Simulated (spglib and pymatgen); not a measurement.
KRb2VF6: one structure

The cell below is in an arbitrary setting: basis, origin, orientation and order of atoms are not standard.

```cif
data_F6KRb2V
_chemical_formula_sum 'F6 K1 Rb2 V1'
_space_group_name_H-M_alt 'P 1'
_space_group_IT_number 1
_cell_length_a 15.33476
_cell_length_b 6.26038
_cell_length_c 6.26038
_cell_angle_alpha 120.000
_cell_angle_beta 90.000
_cell_angle_gamma 35.264
loop_
_space_group_symop_operation_xyz
  'x, y, z'
loop_
_atom_site_label
_atom_site_type_symbol
_atom_site_fract_x
_atom_site_fract_y
_atom_site_fract_z
_atom_site_occupancy
F1 F 0.36450 0.66403 0.51825 1
F2 F 0.80298 0.34859 0.64129 1
F3 F 0.80298 0.91011 0.64129 1
F4 F 0.36450 0.22555 0.07977 1
F5 F 0.36450 0.22555 0.51825 1
F6 F 0.80298 0.34859 0.07977 1
K1 K 0.08374 0.78707 0.07977 1
Rb1 Rb 0.83374 0.78707 0.07977 1
Rb2 Rb 0.33374 0.78707 0.07977 1
V1 V 0.58374 0.78707 0.07977 1
```

Task: Reduce this cell to its standard setting and name the space group.

Result: Cubic, point group m-3m, Pearson symbol cF40; the primitive cell holds 10 atoms. Sites, in one of the equivalent choices of origin:

Space group Fm-3m (No. 225); a = 8.8535 Å, b = 8.8535 Å, c = 8.8535 Å, α = 90.00°, β = 90.00°, γ = 90.00°

| atom | site | symmetry | x | y | z |
|---|---|---|---|---|---|
| K | 4b | m-3m | 0.5000 | 0.5000 | 0.5000 |
| Rb | 8c | -43m | 0.2500 | 0.2500 | 0.2500 |
| V | 4a | m-3m | 0.0000 | 0.0000 | 0.0000 |
| F | 24e | 4m.m | 0.0000 | 0.0000 | 0.2192 |

The structure is the DFT-relaxed one (GGA, GGA+U or r2SCAN) of Materials Project entry mp-557411. (spglib and pymatgen; tolerance 0.01 Å.)
